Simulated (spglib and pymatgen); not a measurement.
The cell below is in an arbitrary setting: basis, origin, orientation and order of atoms are not standard.

```
CELL_PARAMETERS angstrom
     -0.15835    -6.08300    -0.70590
     -3.68778    -4.89138    -0.03122
     -3.96982    -9.39416    -4.17509
ATOMIC_POSITIONS crystal
  Fe 0.14595 0.11782 0.91984
  Fe 0.14595 0.11782 0.41984
  La 0.64595 0.61782 0.16984
  P  0.64595 0.61782 0.51758
  P  0.64595 0.61782 0.82210
```

Q: Reduce this cell to its standard setting and name the space group.

A: Tetragonal, point group 4/mmm, Pearson symbol tI10; the primitive cell holds 5 atoms. Sites, in one of the equivalent choices of origin:

Space group I4/mmm (No. 139); a = 3.786 Å, b = 3.786 Å, c = 11.020 Å, α = 90.00°, β = 90.00°, γ = 90.00°

```
atom  site  symmetry       x       y       z
----  ----  --------  ------  ------  ------
La      2a     4/mmm  0.0000  0.0000  0.0000
Fe      4d      -4m2  0.0000  0.5000  0.2500
P       4e       4mm  0.0000  0.0000  0.3477
```

Coordinates from mp-6956 of the Materials Project (computed, not measured). Worked out with spglib and pymatgen to 0.01 Å.
